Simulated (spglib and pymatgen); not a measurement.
AlGaP$_{2}$ in P-4m2

Space group P-4m2 (No. 115); a = b = 3.865 Å, c = 5.456 Å, α = β = γ = 90.00°

```json
[
 {"atom": "Al", "site": "1c", "symmetry": "-4m2", "x": "0.5000", "y": "0.5000", "z": "0.5000"},
 {"atom": "Ga", "site": "1a", "symmetry": "-4m2", "x": "0.0000", "y": "0.0000", "z": "0.0000"},
 {"atom": "P", "site": "2g", "symmetry": "2mm.", "x": "0.0000", "y": "0.5000", "z": "0.2504"}
]
```

In a 2×2×2 supercell of the conventional cell, repeated periodically, the Ga atom at (0.0000, 0.0000, 0.0000) of the first cell is removed; no atom relaxes.

### Question
Give the symmetry of the changed crystal and its independent sites.

### Answer
Tetragonal, point group -42m (order 8, from 8), Pearson symbol tP31. Sites in one of the equivalent settings:

Space group P-4m2 (No. 115); a = 7.7310 Å, b = 7.7310 Å, c = 10.9112 Å, α = 90.00°, β = 90.00°, γ = 90.00°

```json
[
 {"atom": "Al", "site": "8l", "symmetry": "1", "x": "0.2500", "y": "0.2500", "z": "0.2500"},
 {"atom": "Ga", "site": "1d", "symmetry": "-4m2", "x": "0.0000", "y": "0.0000", "z": "0.5000"},
 {"atom": "Ga", "site": "2g", "symmetry": "2mm.", "x": "0.0000", "y": "0.5000", "z": "0.0000"},
 {"atom": "Ga", "site": "2g", "symmetry": "2mm.", "x": "0.0000", "y": "0.5000", "z": "0.5000"},
 {"atom": "Ga", "site": "1b", "symmetry": "-4m2", "x": "0.5000", "y": "0.5000", "z": "0.0000"},
 {"atom": "Ga", "site": "1c", "symmetry": "-4m2", "x": "0.5000", "y": "0.5000", "z": "0.5000"},
 {"atom": "P", "site": "4j", "symmetry": ".m.", "x": "0.0000", "y": "0.2500", "z": "0.1252"},
 {"atom": "P", "site": "4j", "symmetry": ".m.", "x": "0.2500", "y": "0.0000", "z": "0.3748"},
 {"atom": "P", "site": "4k", "symmetry": ".m.", "x": "0.5000", "y": "0.2500", "z": "0.1252"},
 {"atom": "P", "site": "4k", "symmetry": ".m.", "x": "0.2500", "y": "0.5000", "z": "0.3748"}
]
```

Coordinates from mp-1228888 of the Materials Project (computed, not measured). By spglib and pymatgen, symprec 0.01 Å.
